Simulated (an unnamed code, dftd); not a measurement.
Reaction: H3BSeO (SMILES B(O)[SeH]) → H2BSeO (SMILES O[B][SeH], doublet) + H (doublet) (the B-H bond breaks)
Each species at its own B3LYP-D3(BJ)/def2-TZVP minimum (unnamed code), one conformer.

Quantity: bond dissociation energy (electronic), in kcal/mol. Open shells are spin-unrestricted; no spin-orbit coupling. Cores are frozen in correlated methods (noble-gas shells, and filled d and f shells in the p block). No relativity. CBS(X,Y): correlation extrapolated as X^-3, Hartree-Fock from the larger set. A bracket is a step between two methods taken in the basis named. Double hybrids freeze cores in their MP2 part. Where a partner has so few electrons that a lower coupled-cluster level is exact, that level stands in.

| level | program | bond dissociation energy (kcal/mol) | difference against the last row |
|---|---|---|---|
| PBE-D4/def2-TZVPD | unnamed code + dftd4 | 102.8 | -5.4 |
| r2SCANh/def2-TZVPD | unnamed code | 102.8 | -5.4 |
| wB97X-V/def2-TZVPD | unnamed code | 107.8 | -0.4 |
| B2PLYP/def2-TZVPD | unnamed code | 105.9 | -2.3 |
| B2GP-PLYP-D4/def2-TZVPD | unnamed code + dftd4 | 106.0 | -2.2 |
| B2GP-PLYP/def2-TZVPD | unnamed code | 106.0 | -2.2 |
| MP2/cc-pVDZ | unnamed code | 102.2 | -6.0 |
| CCSDT(Q)/cc-pVDZ | unnamed code | 104.5 | -3.7 |
| CCSD(T)/CBS(cc-pVTZ,cc-pVQZ) + [CCSDT(Q) - CCSD(T)]/cc-pVDZ | unnamed code | 108.2 | 0.0 |
